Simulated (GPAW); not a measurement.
# Collinear magnetic orders of FePt (Tetraferroplatinum) with GPAW, part 2 of 2

Does FePt (Tetraferroplatinum) prefer parallel or opposed moments, or none?

GPAW 26.7.0; PBE; plane waves with GPAW's PAW setups, scalar-relativistic.

So far, largest spin moment in the augmentation sphere (μB): step 2 (run 1 (ferro +)) 2.91; step 3 (order 2, typed as antiferro q=(0,1/2,0) +-) 2.86; step 4 (run 3 (antiferro q=(0,0,1/2) +-)) 2.90.

### 5. Run 4 (antiferro q=(0,1/2,1/2) +-)

Another pattern of signs weighs the neighbour shells otherwise.

The cell is doubled to 4 atoms to hold this order. Its mesh is chosen so that both cells sample the same points.

File order4.py:

```python
import json
import numpy as np
from ase import Atoms
from ase.parallel import paropen, parprint
from gpaw import GPAW

atoms = Atoms(['Fe', 'Fe', 'Pt', 'Pt'],
    cell=[[2.7235, 0.0, 0.0],
         [0.0, 5.447, 0.0],
         [0.0, 2.7235, 3.72]],
    scaled_positions=[[0.0, 0.0, 0.0],
         [0.0, 0.5, 0.0],
         [0.5, 0.0, 0.5],
         [0.5, 0.5, 0.5]],
    pbc=True,
    magmoms=[2.8, -2.8, 0.0, 0.0])
atoms.calc = GPAW(mode={'name': 'pw', 'ecut': 550},
    xc='PBE',
    kpts={'size': (12, 6, 12), 'gamma': True},
    occupations={'name': 'fermi-dirac', 'width': 0.05},
    convergence={'density': 1e-05, 'energy': 1e-05},
    maxiter=200,
    symmetry={'tolerance': 1e-4},
    txt='order4.txt')
e = atoms.get_potential_energy(force_consistent=True)
res = {'free_energy': e, 'energy_sigma0': atoms.get_potential_energy(), 'fermi_energy': atoms.calc.get_fermi_level()}
res['moments'] = atoms.get_magnetic_moments().tolist()
res['total'] = atoms.get_magnetic_moment()
parprint('site moments (muB):', np.round(res['moments'], 3))
parprint(f"total moment: {res['total']:.3f} muB")
parprint(f'free energy: {e:.6f} eV')
atoms.calc.write('order4.gpw')
with paropen('results.json', 'w') as f:
    json.dump(res, f)
```

On the command line:

```bash
$ OMP_NUM_THREADS=1 mpirun -n 4 gpaw python order4.py > order4.log
```

Numbers of over 12 decimals in the logs are rounded to 6 here.

Output:

```text
UserWarning: Initial realspace grid (15,30,25) inconsistent with symmetries.
UserWarning: Initial realspace grid (15,30,25) inconsistent with symmetries.
UserWarning: Initial realspace grid (15,30,25) inconsistent with symmetries.
UserWarning: Initial realspace grid (15,30,25) inconsistent with symmetries.
UserWarning: Using symmetrized grid: (15,30,30).

UserWarning: Using symmetrized grid: (15,30,30).

[...]
|         19 |        10.324 |     1.000 |        10.324 |     1.000 |
|         20 |        10.455 |     1.000 |        10.455 |     1.000 |
[...]
|         29 |        13.311 |     0.000 |        13.311 |     0.000 |
|         30 |        16.254 |     0.000 |        16.254 |     0.000 |
|         31 |        18.183 |     0.000 |        18.183 |     0.000 |
|         32 |        21.188 |     0.000 |        21.188 |     0.000 |

No gap
No difference between direct/indirect transitions


[key lines of the parts left out:]
Free energy:     -31.412045
Converged in 17 steps
dipole moment: (-13.273532, -45.303467, -18.130178)  # |e|*Ang
Fermi level: 11.103
```

Run time: 4.3 min. Hardware: 4 MPI ranks of Arm Neoverse N1, shared host; peak memory 1.1 GiB; 17 min of CPU time.

Numbers from this step:

```yaml
magnetization: 0 μB
final_state: antiferromagnetic
largest_moment: 2.860 μB
```

It lies 203 meV a seeded atom over the first start, and its largest moment is 2.86 μB against 2.91 μB.

### 6. Start 5: antiferro q=(1/2,1/2,0) +-

Reversing part of the moments tests the sign of the couplings between them.

This order needs a doubled cell of 4 atoms. Its mesh is chosen so that both cells sample the same points.

order5.py is the script of step 5 with these lines changed:

```diff
@@ -7,8 +7,8 @@
 atoms = Atoms(['Fe', 'Fe', 'Pt', 'Pt'],
-    cell=[[2.7235, 0.0, 0.0],
-         [0.0, 5.447, 0.0],
-         [0.0, 2.7235, 3.72]],
+    cell=[[5.447, 0.0, 0.0],
+         [2.7235, 2.7235, 0.0],
+         [0.0, 0.0, 3.72]],
     scaled_positions=[[0.0, 0.0, 0.0],
-         [0.0, 0.5, 0.0],
-         [0.5, 0.0, 0.5],
+         [0.5, 0.0, 0.0],
+         [0.0, 0.5, 0.5],
          [0.5, 0.5, 0.5]],
@@ -18,3 +18,3 @@
     xc='PBE',
-    kpts={'size': (12, 6, 12), 'gamma': True},
+    kpts={'size': (6, 12, 12), 'gamma': True},
     occupations={'name': 'fermi-dirac', 'width': 0.05},
@@ -23,3 +23,3 @@
     symmetry={'tolerance': 1e-4},
-    txt='order4.txt')
+    txt='order5.txt')
 e = atoms.get_potential_energy(force_consistent=True)
@@ -31,3 +31,3 @@
 parprint(f'free energy: {e:.6f} eV')
-atoms.calc.write('order4.gpw')
+atoms.calc.write('order5.gpw')
 with paropen('results.json', 'w') as f:
```

On the command line:

```bash
$ OMP_NUM_THREADS=1 mpirun -n 4 gpaw python order5.py > order5.log
```

Output:

```text
UserWarning: Initial realspace grid (30,21,21) inconsistent with symmetries.
UserWarning: Initial realspace grid (30,21,21) inconsistent with symmetries.
UserWarning: Initial realspace grid (30,21,21) inconsistent with symmetries.
UserWarning: Initial realspace grid (30,21,21) inconsistent with symmetries.
UserWarning: Using symmetrized grid: (30,30,21).

UserWarning: Using symmetrized grid: (30,30,21).

[...]
|         16 |         9.340 |     1.000 |         9.340 |     1.000 |
[...]
|         26 |        12.503 |     0.000 |        12.503 |     0.000 |
|         27 |        12.602 |     0.000 |        12.602 |     0.000 |
|         28 |        12.602 |     0.000 |        12.602 |     0.000 |
|        ... |               |           |               |           |
|         32 |        21.506 |     0.000 |        21.506 |     0.000 |

No gap
No difference between direct/indirect transitions

[key lines of the parts left out:]
Free energy:     -31.263780
Converged in 18 steps
dipole moment: (-45.284282, -13.264455, -18.117779)  # |e|*Ang
Fermi level: 11.322
```

Elapsed: 6.6 min, on 4 MPI ranks; peak memory 1.2 GiB.

Read from the output:

* magnetization: 0 μB
* final state: antiferromagnetic
* largest moment: 2.665 μB

It lies 277 meV a seeded atom over the first start, and its largest moment is 2.66 μB against 2.91 μB.

### 7. Run 6 (antiferro q=(1/2,1/2,1/2) +-)

Another pattern of signs weighs the neighbour shells otherwise.

This order needs a doubled cell of 4 atoms. Its mesh is chosen so that both cells sample the same points.

order6.py is the script of step 6 with these lines changed:

```diff
@@ -9,7 +9,7 @@
          [2.7235, 2.7235, 0.0],
-         [0.0, 0.0, 3.72]],
+         [2.7235, 0.0, 3.72]],
     scaled_positions=[[0.0, 0.0, 0.0],
          [0.5, 0.0, 0.0],
-         [0.0, 0.5, 0.5],
-         [0.5, 0.5, 0.5]],
+         [0.75, 0.5, 0.5],
+         [0.25, 0.5, 0.5]],
     pbc=True,
@@ -23,3 +23,3 @@
     symmetry={'tolerance': 1e-4},
-    txt='order5.txt')
+    txt='order6.txt')
 e = atoms.get_potential_energy(force_consistent=True)
@@ -31,3 +31,3 @@
 parprint(f'free energy: {e:.6f} eV')
-atoms.calc.write('order5.gpw')
+atoms.calc.write('order6.gpw')
 with paropen('results.json', 'w') as f:
```

On the command line:

```bash
$ OMP_NUM_THREADS=1 mpirun -n 4 gpaw python order6.py > order6.log
```

Output:

```text
UserWarning: Initial realspace grid (30,21,25) inconsistent with symmetries.
UserWarning: Initial realspace grid (30,21,25) inconsistent with symmetries.
UserWarning: Initial realspace grid (30,21,25) inconsistent with symmetries.
UserWarning: Initial realspace grid (30,21,25) inconsistent with symmetries.
UserWarning: Using symmetrized grid: (30,30,30).

UserWarning: Using symmetrized grid: (30,30,30).

[...]
|         16 |         8.749 |     1.000 |         8.749 |     1.000 |
[...]
|         26 |        11.865 |     0.000 |        11.865 |     0.000 |
|         27 |        13.304 |     0.000 |        13.304 |     0.000 |
|         28 |        18.268 |     0.000 |        18.268 |     0.000 |
|        ... |               |           |               |           |
|         32 |        19.580 |     0.000 |        19.580 |     0.000 |

No gap
No difference between direct/indirect transitions

[key lines of the parts left out:]
Free energy:     -31.706552
Converged in 18 steps
dipole moment: (-39.882968, -13.294314, -18.158564)  # |e|*Ang
Fermi level: 11.267
```

Run time: 8.1 min. Hardware: 4 MPI ranks; peak memory 1.3 GiB.

Read from the output:

```
magnetization  : 0 μB
final state    : antiferromagnetic
largest moment : 2.866 μB
```

It lies 56.1 meV a seeded atom over the first start, and its largest moment is 2.87 μB against 2.91 μB.

### 8. Start 7: no spin polarisation

A run without seeds gives the energy of the state without moments.

File nospin.py:

```python
import json
import numpy as np
from ase import Atoms
from ase.parallel import paropen, parprint
from gpaw import GPAW

atoms = Atoms(['Fe', 'Pt'],
    cell=[[2.7235, 0.0, 0.0],
         [0.0, 2.7235, 0.0],
         [0.0, 0.0, 3.72]],
    scaled_positions=[[0.0, 0.0, 0.0],
         [0.5, 0.5, 0.5]],
    pbc=True)
atoms.calc = GPAW(mode={'name': 'pw', 'ecut': 550},
    xc='PBE',
    kpts={'size': (12, 12, 12), 'gamma': True},
    occupations={'name': 'fermi-dirac', 'width': 0.05},
    convergence={'density': 1e-05, 'energy': 1e-05},
    maxiter=200,
    symmetry={'tolerance': 1e-4},
    txt='nospin.txt')
e = atoms.get_potential_energy(force_consistent=True)
res = {'free_energy': e, 'energy_sigma0': atoms.get_potential_energy(), 'fermi_energy': atoms.calc.get_fermi_level()}
parprint(f'free energy: {e:.6f} eV')
atoms.calc.write('nospin.gpw')
with paropen('results.json', 'w') as f:
    json.dump(res, f)
```

On the command line:

```bash
$ OMP_NUM_THREADS=1 mpirun -n 4 gpaw python nospin.py > nospin.log
```

Output:

```text
free energy: -15.177542 eV

--- nospin.txt ---
Input parameters:
  mode=PW(ecut=550),
  convergence={'density': 1e-05, 'energy': 1e-05},
  kpts=MonkhorstPack(size=(12, 12, 12), gamma=True),
  maxiter=200,
  occupations=Occupations(name='fermi-dirac', width=0.05),
  symmetry=Symmetry(tolerance=0.0001),
  xc=XC(name='PBE')

Diagonalizing LCAO Hamiltonian
Converting LCAO to pw mode
   .------.
  /|      |
 * |      |
[...]
|          0 |       -42.402 |     2.000 |
|        ... |               |           |
|          3 |         1.400 |     2.000 |
|          4 |         4.705 |     2.000 |
|          5 |         4.785 |     2.000 |
|          6 |         7.943 |     2.000 |
[...]
|         15 |        21.070 |     0.000 |
|         16 |        22.811 |     0.000 |
|         17 |        22.811 |     0.000 |
|         18 |        30.057 |     0.000 |

No gap
No difference between direct/indirect transitions

[key lines of the parts left out:]
Free energy:     -15.177542
Converged in 13 steps
dipole moment: (-6.646046, -6.646046, -9.077764)  # |e|*Ang
Fermi level: 10.817
```

Run time: 29 s. Hardware: 4 MPI ranks; peak memory 0.67 GiB.

Numbers from this step:

| Item | Value |
| --- | --- |
| final state | non-magnetic (no spin polarisation) |

It lies 732 meV a seeded atom over the first start.

### 9. Ranking

These are free energies at a smearing of 0.05 eV, so its entropy term is in the differences. They are divided by the number of seeded atoms, so that cells of unlike size compare. Wavevectors q in the names are fractions of the reciprocal vectors of the first run's cell.

Orders:

```csv
start,final state,typed order kept,energy over the lowest (meV a seeded atom),largest site moment (μB),net moment (μB a primitive cell),mesh matched,CPU time (s)
ferro +,ferromagnetic,yes,0,2.91,3.307,yes,257.4
"antiferro q=(0,1/2,0) +-",antiferromagnetic,yes,20.55,2.856,0,yes,930
"antiferro q=(0,0,1/2) +-",antiferromagnetic,yes,3.716,2.897,0,yes,495.3
"antiferro q=(0,1/2,1/2) +-",antiferromagnetic,yes,203.4,2.86,0,yes,1032
"antiferro q=(1/2,1/2,0) +-",antiferromagnetic,yes,277.5,2.665,0,yes,1579
"antiferro q=(1/2,1/2,1/2) +-",antiferromagnetic,yes,56.11,2.866,0,yes,1951
no spin polarisation,non-magnetic,-,731.8,0,0,yes,117
```

### 10. Summary of results

| Quantity | Value |
| --- | --- |
| lowest state found | ferromagnetic (typed ferro +) |
| largest site moment | 2.91 μB |
| next state | antiferromagnetic, 3.72 meV a seeded atom higher |
| energy gained by spin polarisation | 732 meV a seeded atom |

The lowest state found is ferromagnetic, reached from the start ferro +, with moments up to 2.91 μB. The two lowest states lie so close that the mesh, the functional or spin–orbit coupling could swap them. This is the lowest of 7 finished starts, no proof of the ground state.

[Logs and program files are shortened in this print: banners, set-up blocks, solver, clock and traceback lines can be left out without a mark of their own.]

[Logs are printed without paths, hosts, clocks, repeated set-up lines and the standing remarks that a program may print on its own settings, such as how far it seeks lower states.]

[Hosts, paths, dates, database ids (printed as entryN), source tags and the programs' standing remarks are cut or masked in the printed files.]

[Where a cell is said to come from a database of computed structures, the database is the Materials Project.]
